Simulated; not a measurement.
Unnamed-code run on Mg (P-1, 2 atoms in the cell): self-consistent single point.

Method: PBE (plane waves, PAW; the unnamed code).

The change in words: atoms moved at random. Reference geometry:
```
CELL_PARAMETERS angstrom
      1.64352    -2.84666     0.00000
      1.64352     2.84666     0.00000
      0.00000     0.00000     5.33504
ATOMIC_POSITIONS crystal
  Mg 0.33333 0.66667 0.25000
  Mg 0.66667 0.33333 0.75000
```

Reference input (self-consistent single point, DFT, PBE, plane waves, default PAW files): basis.ecutwfc = 420 eV; kpoints.mp_grid.grid = 12 12 6; hamiltonian.xc = pbe; hamiltonian.pseudopotentials = {kind: paw} (the program's default PAW files); scf.occupations.method = fermi_dirac; scf.occupations.width = 0.1 eV. This run's input differs from it in these lines:

Input for the unnamed code:
```diff
@@ -7,4 +7,4 @@
   atoms:
-    - { symbol: Mg, position_ang: [1.64352000, 0.94888669, 1.33376000] }
-    - { symbol: Mg, position_ang: [1.64352000, -0.94888669, 4.00128000] }
+    - { symbol: Mg, position_ang: [1.62507313, 0.96066235, 1.33453358] }
+    - { symbol: Mg, position_ang: [1.66196687, -0.96066235, 4.00050642] }
 basis:
```

Output (repeated stretches shortened):

```
SCF iter   1: F=—  HF=-3847.588422 eV  |F-HF|=—  |Δ(HF+E_count)|=         —  Δρ=8.63e-4  dr2=4.36e-4  ethr=1.77e-3  ⟨swp⟩=5.0  Hψ=30601  notcnv=0
all-band conjugate gradients solve this SCF's bands
preconditioner: auto → none
SCF iter   2: F=—  HF=-3847.588010 eV  |F-HF|=—  |Δ(HF+E_count)|=   4.12e-4  Δρ=5.60e-4  dr2=1.90e-4  ethr=2.18e-6  ⟨swp⟩=2.0  Hψ=12632  notcnv=0
SCF iter   3: F=—  HF=-3847.588025 eV  |F-HF|=—  |Δ(HF+E_count)|=   1.48e-5  Δρ=2.35e-4  dr2=1.52e-5  ethr=9.48e-7  ⟨swp⟩=2.0  Hψ=10461  notcnv=0
SCF iter   4: F=—  HF=-3847.588077 eV  |F-HF|=—  |Δ(HF+E_count)|=   5.18e-5  Δρ=9.79e-5  dr2=1.64e-6  ethr=7.60e-8  ⟨swp⟩=2.8  Hψ=12098  notcnv=0
iter 5 did not close the SCF: its close was put off for the readings that it lacked (scf_convergence_deferred on its scf_iter line)
SCF iter   5: F=-3847.588075 eV  HF=-3847.588075 eV  |F-HF|=4.82e-9  |Δ(HF+E_count)|=   2.07e-6  Δρ=3.73e-6  dr2=4.57e-9  ethr=8.22e-9  ⟨swp⟩=2.0  Hψ=10313  notcnv=0
SCF iter   6: F=-3847.588075 eV  HF=-3847.588075 eV  |F-HF|=4.61e-9  |Δ(HF+E_count)|=   7.58e-9  Δρ=1.61e-6  dr2=5.58e-9  ethr=2.29e-11  ⟨swp⟩=2.0  Hψ=21014  notcnv=0
SCF 1 converged in 6 iterations: F = -3847.588075 eV  dr2 = 5.58e-9
Free energy (F): -3847.588075 eV
Internal energy: -3847.559749 eV  (E = F + TS)
E sigma→0 (E₀):  -3847.573912 eV
Entropy (-TS):   -0.028326 eV (-14.163 meV/atom)
Fermi energy:    4.974405 eV
--- Forces (eV/Å), atoms counted from 1 ---
  atom   1  Mg     0.02165915    -0.01365322    -0.00317674
  atom   2  Mg    -0.02165915     0.01365322     0.00317674
--- Stress (GPa, compression-positive) ---
       -2.316307      -0.065583      -0.000602
       -0.065583      -2.400326       0.000380
       -0.000602       0.000380      -2.844477
  P = ⅓ Tr σ = -2.5204 GPa (-25.204 kbar)
  The stress holds the Pulay correction. Without it, at fixed plane waves, as pw.x and ABINIT print it: P = -2.5234 GPa
```

The run converged in 6 iterations. Against the reference run the free energy hardly moves (within 1 meV/atom), the pressure stays at -2.52 GPa and the largest force goes from 0.000 to 0.026 eV/Å.

The starting cell has typed, rounded lattice constants, without a prior relaxation at this level. Its lattice was rescaled by a random factor within 2.5 % of one. For this run, on top of that: atoms moved at random. The unnamed code's pressure includes its estimate of the finite-basis (Pulay) stress.
